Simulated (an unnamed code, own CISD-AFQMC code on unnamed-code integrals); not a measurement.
HO, SMILES `[OH+]` (lower triplet) (charge 1, multiplicity 3). The linear singlet lies higher and needs more than one determinant, so no gap is given.

Z-matrix (Å, degrees):
```
O
H 1 1.0406
```
Charge +1, spin multiplicity 3.

Frozen-core correlation energies in cc-pVDZ at a geometry from B3LYP-D3(BJ)/def2-TZVP, on an HF energy of -74.98297 Ha (<S^2> = 2.01). Wave-function levels are from the unnamed code, the walk from an own CISD-AFQMC code on the unnamed code integrals (time step 0.005/Ha, trial state from CCSD amplitudes, largest double 0.04).

| level | correlation energy (mHa) |
|---|---|
| MP2 | -107.6 |
| CCSD | -126.2 |
| CCSD(T) | -127.6 |
| CCSDTQ | -127.9 |

### Question
What correlation energy does phaseless AFQMC give, and where does it lie among these levels?

### Answer
-127.8 ± 0.1 mHa (one standard error). AFQMC minus each level: MP2 -20.2 mHa, CCSD -1.6 mHa, CCSD(T) -0.2 mHa, CCSDTQ +0.1 mHa.
